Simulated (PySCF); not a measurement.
Gas-phase reaction: 2 GaCl2 + 5 O = Ga2O + 4 ClO

Method: PySCF energies (xtb for GFN2) plus ideal-gas RRHO corrections (1 bar). † marks an energy on the PBE0/def2-TZVP geometry and frequencies; other levels use their own. Open shells (unrestricted): GaCl2 (multiplicity 2), O (multiplicity 3, electronic degeneracy 9), ClO (multiplicity 2, electronic degeneracy 4); the rest are closed-shell singlets. GFN2 has no spin-polarisation term. Spin-orbit splitting is ignored; it lowers the true energy and changes the entropy of O, ClO. B3LYP is the form with VWN-RPA correlation. Ga: all electrons, no relativistic terms. GaCl2: computed as isolated molecules; such fragments, hydroxides, amides, oligomers or adducts are transient or little studied in the gas. The harmonic model lacks anharmonicity and excited electronic states, which grow with temperature; levels with a mode under 35 cm⁻¹ are left out. Soft modes under 120 cm⁻¹ make the harmonic entropy rough for GaCl2, Ga2O.

ΔH° and ΔS° at 298 K: B3LYP/def2-TZVP† -668 kJ, -220 J/K; BLYP/def2-TZVP† -840 kJ, -220 J/K; GFN2-xTB -2217 kJ, -241 J/K; M06-2X/def2-TZVP† -554 kJ, -220 J/K; PBE/def2-SVP -774 kJ, -217 J/K.

Question: With the heat capacities included, give log10 K (1 bar) at 500, 600, 800, 1600, 1800 K from B3LYP/def2-TZVP†, BLYP/def2-TZVP†, GFN2-xTB, M06-2X/def2-TZVP†, PBE/def2-SVP.

Answer: 
| T (K) | B3LYP/def2-TZVP† | BLYP/def2-TZVP† | GFN2-xTB | M06-2X/def2-TZVP† | PBE/def2-SVP |
|---|---|---|---|---|---|
| 500 | 58.1 | 76.1 | 218.9 | 46.2 | 69.3 |
| 600 | 46.4 | 61.3 | 180.1 | 36.5 | 55.8 |
| 800 | 31.6 | 42.9 | 131.7 | 24.2 | 38.7 |
| 1600 | 9.4 | 15.0 | 58.8 | 5.6 | 13.0 |
| 1800 | 6.9 | 11.9 | 50.7 | 3.6 | 10.1 |
